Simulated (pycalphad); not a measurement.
An equivalent pycalphad script:

```python
from pycalphad import Database, equilibrium, calculate, variables as v
import numpy as np
db = Database('COST507.tdb')
comps = ['MG', 'ZN', 'CU', 'VA']
phases = ['BCC_B2', 'CUMG2', 'CUZN_GAMMA', 'FCC_A1', 'HCP_A3', 'HCP_ZN', 'LAVES_C14', 'LAVES_C15', 'LAVES_C36', 'LIQUID', 'MG2ZN11', 'MG2ZN3', 'MG7ZN3', 'MGZN', 'MGZN2']
eq = equilibrium(db, comps, phases, {v.X('ZN'): 0.0341, v.X('CU'): 0.0193, v.T: np.arange(1050, 349, -20), v.P: 101325, v.N: 1}, output=['HM', 'SM'])
```

All values are pycalphad results on the COST 507 light-alloy database (1999) (1 atm), not direct measurements. These are 1990s assessments: newer ones move some temperatures and phases. Phase fractions are per mole of atoms. Kinetics are ignored, which matters at the lower temperatures.

Results at three of the temperatures:

```
T = 670.00 K, P = 101325 Pa, N = 1 mol of atoms
G = -28012 J/mol, H = 8907 J/mol, S = 55.10 J/(mol K)  (SER reference)
chemical potentials (J/mol): Mg -26402, Zn -55404, Cu -58573
phase             fraction      x(Mg)      x(Zn)      x(Cu)
HCP_A3              0.9323     0.9910     0.0090   7.73e-05
LAVES_C15           0.0677     0.3360     0.3800     0.2839
```

```
T = 450.00 K, P = 101325 Pa, N = 1 mol of atoms
G = -17061 J/mol, H = 2684 J/mol, S = 43.88 J/(mol K)  (SER reference)
chemical potentials (J/mol): Mg -15564, Zn -40467, Cu -49129
phase             fraction      x(Mg)      x(Zn)      x(Cu)
HCP_A3              0.9237     0.9972     0.0028   4.05e-07
LAVES_C15           0.0763     0.3335     0.4135     0.2530
```

```
T = 370.00 K, P = 101325 Pa, N = 1 mol of atoms
G = -13753 J/mol, H = 560 J/mol, S = 38.68 J/(mol K)  (SER reference)
chemical potentials (J/mol): Mg -12294, Zn -36067, Cu -45861
phase             fraction      x(Mg)      x(Zn)      x(Cu)
HCP_A3              0.9215     0.9989     0.0011   1.51e-08
LAVES_C15           0.0785     0.3334     0.4209     0.2458
```

Changes of the phase set, refined by bisection:

```
T (°C)                 phases above                 phases below
------  ---------------------------  ---------------------------
606.5                        LIQUID              HCP_A3 + LIQUID
448.1               HCP_A3 + LIQUID  HCP_A3 + LAVES_C15 + LIQUID
447.7   HCP_A3 + LAVES_C15 + LIQUID           HCP_A3 + LAVES_C15
```

Database names, with the compositions (at.%) that they take in these runs: LAVES_C15: Zn 37-42 Mg 33 Cu 24-29. HCP_A3 is hcp.
